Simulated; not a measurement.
Related cells compared by their band gap.

Cell A: TiO2 (rutile, P4₂/mnm), 48 atoms in the cell, the relaxed perfect crystal repeated, atoms not moved again; spin state with PBE: run without spin, k-point mesh 3×3×4 on the run's own vectors.

Cell B: a supercell of 48 sites of TiO2 (rutile, P4₂/mnm) with four empty O sites amid 3 Ti; two empty Ti sites amid 6 O; two times Ti off the lattice sites (4 O at 1.89–2.27 Å); the closest two of these centres are 1.0 Å apart, the farthest 3.9 Å; spin state with PBE: run without spin, k-point mesh 3×3×4.
```xyz
44
Lattice="9.2866 0.0000 0.0000 0.0000 9.2866 0.0000 0.0000 0.0000 5.9277" Properties=species:S:1:pos:R:3 pbc="T T T"
Ti     2.2374     2.2251    -0.0471
Ti    -0.6691     0.7065     1.4867
O      3.2008     3.1433     1.4865
O      1.1423     1.2479     1.4864
O      0.9696     3.7513     0.0249
O      3.7740     0.9294     0.0213
Ti     2.2369     2.2244     3.0196
Ti    -0.6971     0.6663     4.4508
O      3.1267     3.1081     4.4503
O      1.1753     1.2487     4.4504
O      0.9695     3.7512     2.9482
O      3.7738     0.9299     2.9513
Ti     2.4553     6.8367     0.0094
Ti     0.0567     4.6412     1.4865
O      3.1197     7.9489     1.4864
O      1.3335     6.1829     1.4865
O      3.7387     5.5498     0.0455
Ti     2.4552     6.8367     2.9636
Ti     0.0535     4.6733     4.4504
O      3.1214     7.9498     4.4503
O      1.3510     6.1576     4.4504
O      3.7383     5.5493     2.9283
Ti     6.9159     2.3762     0.0003
Ti     4.6271    -0.0415     1.4870
O      8.1107     2.8993     1.4866
O      6.3927     1.1786     1.4867
O      5.5825     3.7116    -0.0198
Ti     6.9160     2.3760     2.9731
Ti     4.6416    -0.0577     4.4508
O      8.1215     2.8882     4.4506
O      6.3967     1.1750     4.4506
O      5.5827     3.7121     2.9930
Ti     7.0646     7.0526     0.0553
Ti     4.5354     4.4375     1.4869
O      8.0363     8.1207     1.4867
O      6.1965     6.1564     1.4865
O      5.5383     8.3229    -0.0091
O      8.3594     5.5169    -0.0170
Ti     7.0639     7.0520     2.9166
Ti     4.7969     4.7993     4.4507
O      8.0425     8.1434     4.4519
O      6.1193     6.1083     4.4503
O      5.5385     8.3227     2.9818
O      8.3598     5.5172     2.9899
```

Plane-wave PAW calculations with the program, its default PAW set, cutoff 500 eV. The structures are at rest with PBE, within the held lattices; other levels are single points on them. Neutral cells; Fermi-Dirac smearing of at most 0.05 eV in the solids, energies taken to zero width. The lattices are those relaxed with PBE, so at other levels the solids can be strained. Larger cells are relaxed from a start prepared with the learned potential CHGNet, on a coarser mesh till forces fall under 0.03 eV/Å, which some starts already meet. Cells are local rest points, mostly with their start's symmetry. No correction for cell size. A dispersion term ran beside these levels; it doesn't touch the electrons. Gaps are highest filled to lowest empty Kohn-Sham level on the run's k-point mesh, states of defects and surfaces included; edges off the mesh make the true gap smaller, and under 0.08 eV counts as none; a gap is called direct where the least direct separation is within 0.02 eV of it.

**Question.** Predict the band gap (eV) of each cell with r2SCAN.

**Answer.** 
```tsv
system	r2SCAN
A	2.19
B	none
```

With r2SCAN the value of A exceeds that of B by 2.19 eV.
